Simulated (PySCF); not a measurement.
Gas-phase reaction: TiO2 + 2 H2O + TiCl4 ⇌ 2 TiCl2(OH)2

Method: PySCF energies plus ideal-gas RRHO corrections (1 bar). † marks an energy on the PBE0/def2-TZVP geometry and frequencies; other levels use their own. 6-31G* has spherical d functions here. All species are closed-shell singlets. B3LYP is the form with VWN-RPA correlation. TiCl2(OH)2: computed as isolated molecules; such fragments, hydroxides, amides, oligomers or adducts are transient or little studied in the gas. The harmonic model lacks anharmonicity and excited electronic states, which grow with temperature; levels with a mode under 35 cm⁻¹ are left out. Soft modes under 120 cm⁻¹ make the harmonic entropy rough for TiCl4, TiCl2(OH)2.

```
level              ΔE electronic, kJ  ΔH°(298 K), kJ  ΔS°(298 K), J/K  ΔG°(2000 K), kJ
-----------------  -----------------  --------------  ---------------  ---------------
B3LYP/6-31G*                    -590            -588             -231             -204
BLYP/def2-TZVP†                 -501            -499             -225             -126
HF/6-31G*                       -693            -693             -232             -306
HF/def2-TZVP†                   -681            -679             -225             -306
PBE0/def2-TZVP                  -552            -550             -225             -177
r2SCAN/def2-TZVP†               -556            -554             -225             -181
LDA/def2-TZVP†                  -586            -584             -225             -211
```
ΔH° is lowest at HF/6-31G* and highest at BLYP/def2-TZVP†. No reference value is set beside these.
